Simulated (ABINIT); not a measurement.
# Worked example: self-consistent single point of Ru (P6_3/mmc, 2 atoms in the cell) in ABINIT

Method of the run: PBE, norm-conserving pseudopotentials (PseudoDojo nc-sr-05 PBE standard) (plane waves; ABINIT 10.0.3).

Input:

```
# Ru, PseudoDojo nc-sr-05 PBE standard
pp_dirpath "./"
pseudos "Ru.upf"
acell 2.7078302488 2.7078302488 4.2681000000 Angstrom
rprim
         1.0000000000   -0.0000000213    0.0000000000
        -0.4999999815    0.8660254144    0.0000000000
         0.0000000000    0.0000000000    1.0000000000
natom 2
ntypat 1
znucl 44
typat 1 1
xred
         0.3333333333    0.6666666667    0.2500000000
         0.6666666667    0.3333333333    0.7500000000
ecut 1143 eV
ixc 11
occopt 6
tsmear 0.2 eV
nband 22
kptopt 1
ngkpt 10 10 6
nshiftk 1
shiftk 0 0 0
nstep 80
tolvrs 1.0e-11
prtwf 0
prtden 0
enunit 1
```

The program printed (abridged):

```
 Symmetries : space group P6_3/m m c (#194); Bravais hP (primitive hexag.)

 -outvars: echo values of preprocessed input variables --------
            acell      5.1170575846E+00  5.1170575846E+00  8.0655401078E+00 Bohr
             ecut      4.20044789E+01 Hartree
           enunit           1
              ixc          11
         kptrlatt       10    0    0      0   10    0      0    0    6
          kptrlen      4.83932406E+01
            natom           2
            nband          22
            ngfft          30      30      48
             nkpt          56
            nstep          80
             nsym          24
           ntypat           1
           occopt           6
            rprim      1.0000000000E+00 -2.1300000000E-08  0.0000000000E+00
                      -4.9999998150E-01  8.6602541440E-01  0.0000000000E+00
                       0.0000000000E+00  0.0000000000E+00  1.0000000000E+00
          spgroup         194
           tolvrs      1.00000000E-11
           tsmear      7.34986508E-03 Hartree
            typat      1  1
             xred      3.3333333333E-01  6.6666666667E-01  2.5000000000E-01
                       6.6666666667E-01  3.3333333333E-01  7.5000000000E-01
            znucl       44.00000

== DATASET  1 ==================================================================

 Exchange-correlation functional for the present dataset will be:
  GGA: Perdew-Burke-Ernzerhof functional - ixc=11
 Citation for XC functional:
  J.P.Perdew, K.Burke, M.Ernzerhof, PRL 77, 3865 (1996)

 Real(R)+Recip(G) space primitive vectors, cartesian coordinates (Bohr,Bohr^-1):
 R(1)=  5.1170576 -0.0000001  0.0000000  G(1)=  0.1954248  0.1128286  0.0000000
 R(2)= -2.5585287  4.4315019  0.0000000  G(2)=  0.0000000  0.2256571  0.0000000
 R(3)=  0.0000000  0.0000000  8.0655401  G(3)=  0.0000000  0.0000000  0.1239843
 Unit cell volume ucvol=  1.8289621E+02 bohr^3
 Angles (23,13,12)=  9.00000000E+01  9.00000000E+01  1.20000000E+02 degrees

 getcut: wavevector=  0.0000  0.0000  0.0000  ngfft=  30  30  48
         ecut(hartree)=     42.004   => boxcut(ratio)=   2.01099

12 -101130 2 -1 1584                          pspcod,pspxc,lmax,lloc,mmax
     nproj     2     2     2

   1.28764130E+03                                ecore*ucvol(ha*bohr**3)

_setup2: Arith. and geom. avg. npw (full set) are    2378.565    2378.542

--- !BeginCycle
solver: {iscf: 7, nstep: 80, nline: 4, wfoptalg: 0, }
tolerances: {tolvrs: 1.00E-11, }
...

     iter   Etot(hartree)      deltaE(h)  residm     vres2
 ETOT  1  -202.00800688170    -2.020E+02 2.658E-01 1.988E+02
 ETOT  2  -202.12264395844    -1.146E-01 1.705E-01 1.252E+02
 ETOT  3  -202.16203771860    -3.939E-02 5.078E-03 1.254E-02
 ETOT  4  -202.16206093227    -2.321E-05 7.385E-03 6.310E-04
 ETOT  5  -202.16206110472    -1.724E-07 2.290E-03 2.066E-05
 ETOT  6  -202.16206111286    -8.140E-09 9.794E-04 4.397E-07
 ETOT  7  -202.16206111298    -1.282E-10 8.476E-04 9.621E-10
 ETOT  8  -202.16206111298    -2.274E-13 2.226E-03 7.775E-12

 At SCF step    8       vres2   =  7.77E-12 < tolvrs=  1.00E-11 =>converged.

 Cartesian components of stress tensor (hartree/bohr^3)
  sigma(1 1)= -2.21604327E-04  sigma(3 2)=  0.00000000E+00
  sigma(2 2)= -2.21604324E-04  sigma(3 1)=  0.00000000E+00
  sigma(3 3)= -1.29873502E-04  sigma(2 1)= -2.37130868E-12

 ----iterations are completed or convergence reached----

 reduced coordinates (array xred) for    2 atoms
       0.333333333333      0.666666666667      0.250000000000
       0.666666666667      0.333333333333      0.750000000000
 cartesian forces (eV/Angstrom) at end:
    1      0.00000000000000     0.00000000000000    -0.00000000000000
    2     -0.00000000000000    -0.00000000000000    -0.00000000000000
 frms,max,avg= 5.1520370E-26 6.6970500E-26   0.000E+00  0.000E+00  0.000E+00 e/A
 length scales=  5.117057584576  5.117057584576  8.065540107769 bohr
              =  2.707830248800  2.707830248800  4.268100000000 angstroms
 Fermi (or HOMO) energy (eV) =  17.78145   Average Vxc (eV)= -14.55785
 Eigenvalues (   eV  ) for nkpt=  56  k points:
 kpt#   1, nband= 22, wtk=  0.00167, kpt=  0.0000  0.0000  0.0000 (reduced coord)
 -55.39511  -55.18601  -25.89400  -24.95098  -24.95098  -24.77614  -24.77614  -24.73207
   9.76501   11.53624   15.15478   15.15478   15.36993   15.84787   15.84787   16.34260
  16.34260   18.95476   18.95476   19.10231   28.15410   32.82566
 prteigrs : prtvol=0 or 1, do not print more k-points.

--- !EnergyTerms
comment             : Components of total free energy in Hartree
kinetic             :  6.52168222310874E+01
hartree             :  2.83372037637499E+01
xc                  : -3.41508020787052E+01
Ewald energy        : -1.64080636743594E+02
psp_core            :  7.04028440731980E+00
local_psp           : -1.20116627472733E+02
non_local_psp       :  1.55916199769261E+01
internal            : -2.02162135915949E+02
'-kT*entropy'       :  7.48029643996801E-05
total_energy        : -2.02162061112984E+02
total_energy_eV     : -5.50110944687419E+03
band_energy         : -1.06893107342036E+01
...

-Cartesian components of stress tensor (GPa)         [Pressure=  5.6202E+00 GPa]
- sigma(1 1)= -6.51982331E+00  sigma(3 2)=  0.00000000E+00
- sigma(2 2)= -6.51982322E+00  sigma(3 1)=  0.00000000E+00
- sigma(3 3)= -3.82100971E+00  sigma(2 1)= -6.97662984E-08

 Calculation completed.
```

The run converged in 8 iterations.

The starting cell comes from a database of computed structures (which also holds hypothetical and non-ambient phases and stackings), without a prior relaxation at this level. Spin polarisation is off. With a pressure of about 6 GPa the cell is away from its equilibrium volume at this level.

Cost on one core of a shared machine: roughly 50 s.
